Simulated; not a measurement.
# CdSe: a form to analyse

Input:

```cif
data_CdSe
_chemical_formula_sum 'Cd1 Se1'
_space_group_name_H-M_alt 'P 1'
_space_group_IT_number 1
_cell_length_a 3.53033
_cell_length_b 3.53033
_cell_length_c 3.53033
_cell_angle_alpha 90.000
_cell_angle_beta 90.000
_cell_angle_gamma 90.000
loop_
_space_group_symop_operation_xyz
  'x, y, z'
loop_
_atom_site_label
_atom_site_type_symbol
_atom_site_fract_x
_atom_site_fract_y
_atom_site_fract_z
_atom_site_occupancy
Cd1 Cd 0.00000 0.00000 0.00000 1
Se1 Se 0.50000 0.50000 0.50000 1
```

Reduce this cell to its standard setting and name the space group.

Cubic, point group m-3m, Pearson symbol cP2, CsCl type structure; the primitive cell holds 2 atoms. Sites, in one of the equivalent choices of origin:

Space group Pm-3m (No. 221); a = b = c = 3.5303 Å, α = β = γ = 90.00°

| atom | site | symmetry | x | y | z |
|---|---|---|---|---|---|
| Cd | 1a | m-3m | 0.0000 | 0.0000 | 0.0000 |
| Se | 1b | m-3m | 0.5000 | 0.5000 | 0.5000 |

Cell and atoms are relaxed ones (r2SCAN, not spin-polarised, no dispersion term). This is a model phase: the elements were set into a structure type, and it need not exist. Analysis: spglib and pymatgen, 0.01 Å.
